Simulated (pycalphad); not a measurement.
Computed with pycalphad from the COST 507 light-alloy database (1999), at 1 atm. The database dates from 1999; later assessments differ in places, in temperatures and in the compounds included. Kinetics are ignored, which matters at the lower temperatures.

# Al-81.86Cu (wt.%): equilibrium cooling sequence

```
T (K)          phases above         phases below
------  -------------------  -------------------
1285.5               liquid     GAMMA_H + liquid
1232.4     GAMMA_H + liquid        bcc + GAMMA_H
1158.0        bcc + GAMMA_H              GAMMA_H
1147.0              GAMMA_H  GAMMA_D83 + GAMMA_H
1121.0  GAMMA_D83 + GAMMA_H            GAMMA_D83
```

Changes were sought between steps of 75 K, so a narrower field can be missed.

Database names, with the compositions (at.%) that they take in these runs: GAMMA_H: Cu 66 Al 33; GAMMA_D83: Cu 66 Al 34.
